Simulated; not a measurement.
Bond length: PBE against PBE0 for 16 species with C–H bonds (Å; each level at its own relaxed geometries; where no basis is named, def2-TZVP; DFT functionals carry a dispersion term only where D3 is named).

| species | quantity | PBE |
|---|---|---|
| C2H9ClSi2 (SMILES [SiH3][SiH2]CCCl), singlet | mean C–H bond | 1.099 |
| C2H6Si (SMILES C=C[SiH3]), singlet | mean C–H bond | 1.095 |
| C2H7AlO (SMILES CC[O][AlH2]), singlet | mean C–H bond | 1.102 |
| [AlH2(NMe3)]+, singlet | mean C–H bond | 1.099 |
| C2H8Al2, [CH3][AlH][CH2][AlH2] (C1), singlet | mean C–H bond | 1.103 |
| [C4H11Ge]+, singlet | mean C–H bond | 1.100 |
| [C4H5Si]+, singlet | mean C–H bond | 1.090 |
| GaH(CH3)2, singlet | mean C–H bond | 1.100 |
| C2H5ClSi (SMILES C=C([SiH3])Cl), singlet | mean C–H bond | 1.092 |
| C3H10Ge (SMILES C[CH](C)[GeH3]), singlet | mean C–H bond | 1.102 |
| C2H6Cl2Si2, C=[SiH]C[SiH](Cl)Cl (C1), singlet | mean C–H bond | 1.096 |
| C2H6Cl2Si (SMILES ClC[SiH2]CCl), singlet | mean C–H bond | 1.098 |
| [Al(Me)F]+ (SMILES [CH3][Al+][F]), singlet | mean C–H bond | 1.100 |
| B(Me)3 (SMILES CB(C)C), singlet | mean C–H bond | 1.103 |
| silole (SMILES C1=C[SiH2]C=C1), singlet | mean C–H bond | 1.092 |
| C3H5Al (SMILES [AlH2][C]1=CC1), singlet | mean C–H bond | 1.093 |

Question: In which direction, and by how much, should these PBE values differ from PBE0?

Answer: Over these rows PBE lies above PBE0 in 16 and below it in 0. Mean signed difference +0.007 Å (median +0.007), mean absolute 0.007 Å. Range: +0.007 (C2H9ClSi2 (SMILES [SiH3][SiH2]CCCl), singlet) to +0.008 ([C4H11Ge]+, singlet); nearest: C2H9ClSi2 (SMILES [SiH3][SiH2]CCCl), singlet; C2H6Si (SMILES C=C[SiH3]), singlet; C2H7AlO (SMILES CC[O][AlH2]), singlet; [AlH2(NMe3)]+, singlet; C2H8Al2, [CH3][AlH][CH2][AlH2] (C1), singlet; [C4H5Si]+, singlet; GaH(CH3)2, singlet; C2H5ClSi (SMILES C=C([SiH3])Cl), singlet; C3H10Ge (SMILES C[CH](C)[GeH3]), singlet; C2H6Cl2Si2, C=[SiH]C[SiH](Cl)Cl (C1), singlet; C2H6Cl2Si (SMILES ClC[SiH2]CCl), singlet; [Al(Me)F]+ (SMILES [CH3][Al+][F]), singlet; B(Me)3 (SMILES CB(C)C), singlet; silole (SMILES C1=C[SiH2]C=C1), singlet; C3H5Al (SMILES [AlH2][C]1=CC1), singlet.

| species | quantity | PBE | PBE0 | PBE − PBE0 |
|---|---|---|---|---|
| C2H9ClSi2 (SMILES [SiH3][SiH2]CCCl), singlet | mean C–H bond | 1.099 | 1.092 | +0.007 |
| C2H6Si (SMILES C=C[SiH3]), singlet | mean C–H bond | 1.095 | 1.088 | +0.007 |
| C2H7AlO (SMILES CC[O][AlH2]), singlet | mean C–H bond | 1.102 | 1.095 | +0.007 |
| [AlH2(NMe3)]+, singlet | mean C–H bond | 1.099 | 1.092 | +0.007 |
| C2H8Al2, [CH3][AlH][CH2][AlH2] (C1), singlet | mean C–H bond | 1.103 | 1.096 | +0.007 |
| [C4H11Ge]+, singlet | mean C–H bond | 1.100 | 1.092 | +0.008 |
| [C4H5Si]+, singlet | mean C–H bond | 1.090 | 1.083 | +0.007 |
| GaH(CH3)2, singlet | mean C–H bond | 1.100 | 1.093 | +0.007 |
| C2H5ClSi (SMILES C=C([SiH3])Cl), singlet | mean C–H bond | 1.092 | 1.085 | +0.007 |
| C3H10Ge (SMILES C[CH](C)[GeH3]), singlet | mean C–H bond | 1.102 | 1.095 | +0.007 |
| C2H6Cl2Si2, C=[SiH]C[SiH](Cl)Cl (C1), singlet | mean C–H bond | 1.096 | 1.089 | +0.007 |
| C2H6Cl2Si (SMILES ClC[SiH2]CCl), singlet | mean C–H bond | 1.098 | 1.090 | +0.007 |
| [Al(Me)F]+ (SMILES [CH3][Al+][F]), singlet | mean C–H bond | 1.100 | 1.093 | +0.007 |
| B(Me)3 (SMILES CB(C)C), singlet | mean C–H bond | 1.103 | 1.096 | +0.007 |
| silole (SMILES C1=C[SiH2]C=C1), singlet | mean C–H bond | 1.092 | 1.085 | +0.007 |
| C3H5Al (SMILES [AlH2][C]1=CC1), singlet | mean C–H bond | 1.093 | 1.086 | +0.007 |

PBE0 is itself an approximate functional, so these are differences between two approximations. How the rows were picked: each rests on the lowest structure that PBE0 found for a species, here main-group singlets alone whose bonds of this kind lie within 0.06 Å of each other, and only if it has the bonds drawn (isomer and cluster sets apart). 123 such values of this class stand on points that pass the checks (modes over 15 cm⁻¹, clear bonding, no singlet with degenerate open orbitals and, where defined, T1 under 0.022 for singlets or 0.03 for open shells and <S²> within 0.1 of the pure value); species with a large T1 in CCSD(T) are not taken. For 120 of them PBE reaches like points (same bonds, angles within 12°, torsions within 30°, angle sums at three-coordinate atoms within 8°) that pass too; the other 3 are left out, so the spread may be understated. These 16, one a species, are a random draw from those not tabulated elsewhere. Differences are taken before rounding.

C3H10Ge (SMILES C[CH](C)[GeH3]), singlet, C3H5Al (SMILES [AlH2][C]1=CC1), singlet: The multiplicity was held at 1; other spin states were not compared, and one may lie lower.
